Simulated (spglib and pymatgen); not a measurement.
## SrLi$_{2}$SiO$_{4}$ in P3₁21

Space group P3₁21 (No. 152); a = b = 5.081 Å, c = 12.581 Å, α = β = 90.00°, γ = 120.00°

```json
[
 {"atom": "Li", "site": "6c", "symmetry": "1", "x": "0.4080", "y": "0.0721", "z": "0.0787"},
 {"atom": "Sr", "site": "3b", "symmetry": ".2.", "x": "0.5807", "y": "0.5807", "z": "0.5000"},
 {"atom": "Si", "site": "3a", "symmetry": ".2.", "x": "0.7227", "y": "0.7227", "z": "0.0000"},
 {"atom": "O", "site": "6c", "symmetry": "1", "x": "0.4852", "y": "0.0358", "z": "0.4397"},
 {"atom": "O", "site": "6c", "symmetry": "1", "x": "0.7610", "y": "0.0666", "z": "0.0040"}
]
```

### Question
How many optical modes are there at Γ, of which symmetry, and which show in IR and Raman spectra?

### Answer
Point group 32, 24 atoms in the primitive cell, 72 modes. Γ = 11A1 + 13A2 + 24E. Acoustic: A2 + E. IR active: 12A2 + 23E. Raman active: 11A1 + 23E. Silent: none. (Labels as in phonopy's character tables, standard setting.)

Coordinates from mp-1191141 of the Materials Project (computed, not measured). Worked out with spglib and pymatgen to 0.01 Å.
